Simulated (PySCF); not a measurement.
Gas-phase reaction: ethylsilane + 2 H3SiOH → vinylsilane + 2 SiH3 + 2 H2O

Method: PySCF energies (xtb for GFN2) plus ideal-gas RRHO corrections (1 bar). † marks an energy on the PBE0/def2-TZVP geometry and frequencies; other levels use their own. CCSD(T) freezes the core. Open shells (unrestricted): SiH3 (multiplicity 2); the rest are closed-shell singlets. GFN2 has no spin-polarisation term. H3SiOH: computed as isolated molecules; such fragments, hydroxides, amides, oligomers or adducts are transient or little studied in the gas. CCSD(T) isn't extrapolated to the basis-set limit; its ΔH°(298 K) is 569.6 kJ in def2-SVP and 596.7 kJ in def2-TZVPP. The harmonic model lacks anharmonicity and excited electronic states, which grow with temperature; levels with a mode under 35 cm⁻¹ are left out. Internal rotation in ethylsilane, H3SiOH, vinylsilane is treated as a harmonic vibration of one conformer, which makes the entropy rough.

ΔH° and ΔS° at 298 K: BLYP/def2-TZVP† 558 kJ, 284 J/K; CCSD(T)/def2-SVP† 570 kJ, 284 J/K; GFN2-xTB 774 kJ, 294 J/K.

Question: With the heat capacities included, give log10 K (1 bar) at 500, 1200, 1400, 1600, 2000 K from BLYP/def2-TZVP†, CCSD(T)/def2-SVP†, GFN2-xTB.

Answer: 
```tsv
T (K)	BLYP/def2-TZVP†	CCSD(T)/def2-SVP†	GFN2-xTB
500	-43.4	-44.6	-65.5
1200	-9.5	-10.0	-18.4
1400	-6.1	-6.6	-13.7
1600	-3.6	-4.0	-10.2
2000	-0.2	-0.5	-5.3
```
